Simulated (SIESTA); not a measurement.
Band structure of NaLiICl (P1, 4 atoms in the cell).

```xyz
4
Lattice="4.0916 0.0000 0.0000 0.0000 4.0916 0.0000 0.0000 0.0000 6.2153" Properties=species:S:1:pos:R:3 pbc="T T T"
Na     2.0186     1.9642     3.1772
Li     0.0072     0.0754    -0.0231
I      2.0327     1.9616    -0.0324
Cl     0.0332     0.0905     3.0935
```

Computed with LDA PW92, numerical atomic orbitals DZP, PseudoDojo LDA standard norm-conserving potentials (rewritten from UPF to PSML) (SIESTA).

Settings: XC.functional = LDA; XC.authors = PW92; potentials = PseudoDojo LDA standard; PAO.BasisSize = DZP; PAO.EnergyShift = 0.005 Ry; MeshCutoff = 350 Ry; kgrid.MonkhorstPack = 4 4 3; OccupationFunction = FD; ElectronicTemperature = 10 meV; PAO.Polarization.NonPerturbative = true; MaxSCFIterations = 150; SCF.Mixer.Method = Pulay; SCF.Mixer.Weight = 0.1; SCF.Mixer.History = 6.

The starting cell comes from a database of computed structures (which also holds hypothetical and non-ambient phases and stackings), without a prior relaxation at this level. Its atoms were displaced at random from the sites of space group no. 123. Spin-orbit coupling is off. Values carry the incompleteness of an atom-centred basis.

**Question.** Predict the gap along the standard path and the places of the band edges.

**Answer.** The gap along the path is 4.03 eV, from X to Γ; the smallest direct gap on it is 4.27 eV.

Levels in eV from the top of the valence band on the path, bands 10 to 14:
| point | 10 | 11 | 12 | 13 | 14 |
|---|---|---|---|---|---|
| Γ | -1.06 | -0.28 | -0.26 | -0.24 | 4.03 |
| X | -1.49 | -1.03 | -0.88 | 0.00 | 5.97 |
| M | -1.38 | -1.37 | -1.19 | -0.71 | 4.75 |
| Z | -0.94 | -0.92 | -0.48 | -0.44 | 5.72 |
| R | -0.86 | -0.75 | -0.52 | 0.00 | 4.70 |
| A | -1.79 | -1.76 | -1.19 | -0.88 | 5.51 |

Higher empty bands are left out: an atom-centred basis made for the valence describes them poorly.
